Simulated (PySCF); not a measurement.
Gas-phase reaction: 2 ICl + 2 O + 2 H ⇌ 2 HOI + Cl₂

Energies from PySCF (xtb for GFN2), thermal terms from the rigid-rotor harmonic-oscillator model, ideal gas at 1 bar. † marks an energy on the PBE0/def2-TZVP geometry and frequencies; other levels use their own. MP2 and CCSD(T) freeze the core. Open shells (unrestricted): O (multiplicity 3, electronic degeneracy 9), H (multiplicity 2); the rest are closed-shell singlets. GFN2 has no spin-polarisation term. Spin-orbit splitting is ignored; it lowers the true energy and changes the entropy of O. I: scalar-relativistic def2 core potential, no spin-orbit coupling. MP2 isn't extrapolated to the basis-set limit; its ΔH°(298 K) is -977.6 kJ in def2-SVP and -1091.0 kJ in def2-TZVPP. CCSD(T) isn't extrapolated to the basis-set limit; its ΔH°(298 K) is -944.7 kJ in def2-SVP and -1050.5 kJ in def2-TZVPP. The harmonic model lacks anharmonicity and excited electronic states, which grow with temperature; levels with a mode under 35 cm⁻¹ are left out.

ΔH° and ΔS° at 298 K: CCSD(T)/def2-SVP† -945 kJ, -315 J/K; CCSD(T)/def2-TZVPP† -1051 kJ, -315 J/K; GFN2-xTB -1849 kJ, -315 J/K; MP2/def2-SVP† -978 kJ, -315 J/K; PBE/def2-TZVP† -1131 kJ, -315 J/K.

Problem. With the heat capacities included, give log10 K (1 bar) at 800, 1400, 1600, 2000, 2500 K from CCSD(T)/def2-SVP†, CCSD(T)/def2-TZVPP†, GFN2-xTB, MP2/def2-SVP†, PBE/def2-TZVP†.

Solution. 
```json
[
 {"T (K)": "800", "CCSD(T)/def2-SVP†": "44.5", "CCSD(T)/def2-TZVPP†": "51.4", "GFN2-xTB": "103.6", "MP2/def2-SVP†": "46.7", "PBE/def2-TZVP†": "56.7"},
 {"T (K)": "1400", "CCSD(T)/def2-SVP†": "17.5", "CCSD(T)/def2-TZVPP†": "21.4", "GFN2-xTB": "51.3", "MP2/def2-SVP†": "18.7", "PBE/def2-TZVP†": "24.4"},
 {"T (K)": "1600", "CCSD(T)/def2-SVP†": "12.9", "CCSD(T)/def2-TZVPP†": "16.4", "GFN2-xTB": "42.5", "MP2/def2-SVP†": "14.0", "PBE/def2-TZVP†": "19.0"},
 {"T (K)": "2000", "CCSD(T)/def2-SVP†": "6.5", "CCSD(T)/def2-TZVPP†": "9.3", "GFN2-xTB": "30.2", "MP2/def2-SVP†": "7.4", "PBE/def2-TZVP†": "11.4"},
 {"T (K)": "2500", "CCSD(T)/def2-SVP†": "1.4", "CCSD(T)/def2-TZVPP†": "3.6", "GFN2-xTB": "20.4", "MP2/def2-SVP†": "2.1", "PBE/def2-TZVP†": "5.3"}
]
```
